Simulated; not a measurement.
Unnamed-code run on BaS (Fm-3m, 2 atoms in the cell): self-consistent single point.

Computed with PBEsol, default PAW files made with PBE (plane waves; the unnamed code).

```xyz
2
Lattice="0.0000 3.2046 3.2046 3.2046 0.0000 3.2046 3.2046 3.2046 0.0000" Properties=species:S:1:pos:R:3 pbc="T T T"
Ba     0.0000     0.0000     0.0000
S      3.2046     3.2046     3.2046
```

Reference input (self-consistent single point, DFT, PBEsol, plane waves, default PAW files made with PBE): basis.ecutwfc = 420 eV; kpoints.mp_grid.grid = 7 7 7; hamiltonian.xc = pbesol; hamiltonian.pseudopotentials = {kind: paw} (the program's default PAW files); scf.occupations.method = fermi_dirac; scf.occupations.width = 0.02 eV. This run's input differs from it in these lines:

Input for the unnamed code:
```diff
@@ -12,3 +12,3 @@
   mp_grid:
-    grid: [7, 7, 7]
+    grid: [6, 6, 6]
 hamiltonian:
```

Output, abridged:

```
SCF iter   1: F=—  HF=-6751.794551 eV  |F-HF|=—  |Δ(HF+E_count)|=         —  Δρ=4.40e-3  dr2=2.82e-2  ethr=1.77e-3  ⟨swp⟩=9.7  Hψ=1630  notcnv=0
all-band conjugate gradients solve this SCF's bands
preconditioner: auto → none
SCF iter   2: F=—  HF=-6751.786944 eV  |F-HF|=—  |Δ(HF+E_count)|=   7.61e-3  Δρ=1.77e-3  dr2=2.95e-3  ethr=1.76e-4  ⟨swp⟩=3.0  Hψ=504  notcnv=0
SCF iter   3: F=—  HF=-6751.786061 eV  |F-HF|=—  |Δ(HF+E_count)|=   8.83e-4  Δρ=5.52e-4  dr2=1.73e-4  ethr=1.84e-5  ⟨swp⟩=2.6  Hψ=322  notcnv=0
SCF iter   4: F=—  HF=-6751.786073 eV  |F-HF|=—  |Δ(HF+E_count)|=   1.21e-5  Δρ=7.42e-5  dr2=2.97e-6  ethr=1.08e-6  ⟨swp⟩=2.2  Hψ=300  notcnv=0
SCF iter   5: F=—  HF=-6751.786063 eV  |F-HF|=—  |Δ(HF+E_count)|=   1.00e-5  Δρ=3.02e-5  dr2=1.09e-6  ethr=1.86e-8  ⟨swp⟩=2.4  Hψ=308  notcnv=0
SCF iter   6: F=-6751.786063 eV  HF=-6751.786063 eV  |F-HF|=6.90e-8  |Δ(HF+E_count)|=   3.22e-7  Δρ=8.78e-6  dr2=9.62e-8  ethr=6.25e-10  ⟨swp⟩=3.8  Hψ=761  notcnv=0
SCF 1 converged in 6 iterations: F = -6751.786063 eV  dr2 = 9.62e-8
Free energy (F): -6751.786063 eV
Internal energy: -6751.786063 eV  (E = F + TS)
E sigma→0 (E₀):  -6751.786063 eV
Fermi energy:    6.629784 eV
--- Forces (eV/Å), atoms counted from 1 ---
  atom   1  Ba    -0.00000000     0.00000000    -0.00000000
  atom   2  S      0.00000000     0.00000000    -0.00000000
--- Stress (GPa, compression-positive) ---
       -1.558583      -0.000000       0.000000
       -0.000000      -1.558583       0.000000
       -0.000000      -0.000000      -1.558583
  P = ⅓ Tr σ = -1.5586 GPa (-15.586 kbar)
  The stress holds the Pulay correction. Without it, at fixed plane waves, as pw.x and ABINIT print it: P = -1.5605 GPa
```

The run converged in 6 iterations. Against the reference run the free energy hardly moves (within 1 meV/atom), the pressure stays at -1.56 GPa and the gap on the mesh goes from 2.155 to 2.097 eV.

The starting cell has typed, rounded lattice constants, without a prior relaxation at this level. Its lattice was rescaled by up to half a per cent. The unnamed code's pressure includes its estimate of the finite-basis (Pulay) stress.
